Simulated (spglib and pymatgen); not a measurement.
Simulated powder pattern, Co Kα, λ = 1.79026 Å (kinematic, ideal powder, no thermal factors, no anomalous dispersion; the 14 strongest lines at most, above 1 %, up to 2θ = 90°):

| 2θ (°) | I/Imax (%) |
|---|---|
| 28.06 | 52 |
| 30.33 | 49 |
| 30.36 | 97 |
| 31.98 | 100 |
| 41.79 | 38 |
| 47.42 | 23 |
| 50.03 | 15 |
| 50.74 | 13 |
| 53.91 | 20 |
| 54.94 | 22 |
| 57.34 | 25 |
| 60.27 | 15 |
| 60.29 | 29 |
| 77.18 | 14 |

Q: Which structure gives this pattern?
A) MgH2, P4₂/mnm (No. 136), a = b = 4.4767 Å, c = 2.9925 Å, α = β = γ = 90.00°
B) BaH2, Pnma (No. 62), a = 6.8428 Å, b = 4.1783 Å, c = 7.8908 Å, α = β = γ = 90.00°
C) CsH, Fm-3m (No. 225), a = b = c = 6.3825 Å, α = β = γ = 90.00°
D) NaH, Fm-3m (No. 225), a = b = c = 4.7728 Å, α = β = γ = 90.00°

A: B, BaH2, Pnma (No. 62), a = 6.8428 Å, b = 4.1783 Å, c = 7.8908 Å, α = β = γ = 90.00°

Other candidates: NaH, DFT-relaxed, Materials Project mp-23870; MgH2, DFT-relaxed, Materials Project mp-23710; CsH, DFT-relaxed, Materials Project mp-1057286.

The structure is the DFT-relaxed one (GGA, GGA+U or r2SCAN) of Materials Project entry mp-23715. (spglib and pymatgen; tolerance 0.01 Å.)
